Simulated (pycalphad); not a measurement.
Phase fractions of Zn-32.69Sn (wt.%)

Source of the numbers: pycalphad with the COST 507 light-alloy database (1999); pressure 1 atm. These are 1990s assessments: newer ones move some temperatures and phases. Phase fractions are per mole of atoms.

```tsv
T (K)	LIQUID	HCP_ZN	BCT_A5
650	1.000	-	-
625	0.512	0.488	-
600	0.394	0.606	-
575	0.337	0.663	-
550	0.302	0.698	-
525	0.277	0.723	-
500	0.258	0.742	-
475	0.245	0.755	-
450	-	0.788	0.212
425	-	0.788	0.212
400	-	0.788	0.212
375	-	0.788	0.212
350	-	0.788	0.212
325	-	0.789	0.211
300	-	0.789	0.211
```

HCP_ZN is hcp (Zn); BCT_A5 is bct (Sn).
